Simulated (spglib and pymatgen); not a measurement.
# Nb$_{2}$SiNi$_{3}$: a form to analyse

This cell was written in a non-standard basis with a shifted origin.

```
CELL_PARAMETERS angstrom
      4.87180     0.00000    -7.70530
     -7.30770     4.21910     0.00000
     -2.43590     4.21910     0.00000
ATOMIC_POSITIONS crystal
  Nb 0.10458 0.04800 0.11445
  Nb 0.60458 0.88133 0.61445
  Nb 0.22472 0.50147 0.99431
  Nb 0.72472 0.66814 0.49431
  Ni 0.91465 0.35586 0.30438
  Ni 0.41465 0.19361 0.80438
  Ni 0.41465 0.68699 0.31101
  Ni 0.91465 0.86249 0.79776
  Ni 0.41465 0.19361 0.29776
  Ni 0.91465 0.35586 0.81101
  Si 0.16465 0.77474 0.05438
  Si 0.66465 0.27474 0.55438
```

### Question
Reduce this cell to its standard setting and name the space group.

### Answer
Hexagonal, point group 6/mmm, Pearson symbol hP12; the primitive cell holds 12 atoms. Sites, in one of the equivalent choices of origin:

Space group P6₃/mmc (No. 194); a = b = 4.872 Å, c = 7.705 Å, α = β = 90.00°, γ = 120.00°

| atom | site | symmetry | x | y | z |
|---|---|---|---|---|---|
| Nb | 4f | 3m. | 0.3333 | 0.6667 | 0.0601 |
| Si | 2a | -3m. | 0.0000 | 0.0000 | 0.0000 |
| Ni | 6h | mm2 | 0.3377 | 0.1689 | 0.2500 |

The structure is the DFT-relaxed one (GGA, GGA+U or r2SCAN) of Materials Project entry mp-1220732. Worked out with spglib and pymatgen to 0.01 Å.
